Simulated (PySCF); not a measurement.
Gas-phase reaction: InF₃ + 6 Cl = InCl₃ + 3 ClF

Computed with PySCF and rigid-rotor harmonic-oscillator thermochemistry at 1 bar. † marks an energy on the PBE0/def2-TZVP geometry and frequencies; other levels use their own. MP2 freezes the core. Open shells (unrestricted): Cl (multiplicity 2); the rest are closed-shell singlets. Spin-orbit splitting is ignored; it lowers the true energy and changes the entropy of Cl. In: scalar-relativistic def2 core potential, no spin-orbit coupling. MP2 isn't extrapolated to the basis-set limit.

M06-2X/def2-TZVP† gives ΔH°(298 K) = -561 kJ.

Q: What do PBE/def2-SVP, BLYP/def2-TZVP†, MP2/def2-SVP† give?

A: PBE/def2-SVP: -605 kJ; BLYP/def2-TZVP†: -526 kJ; MP2/def2-SVP†: -366 kJ. For scale, ΔH°(298 K) is -561 kJ at this level, -579 kJ at ωB97M-V/def2-TZVP†, and runs from -860 to -56 kJ over the 18 levels computed.
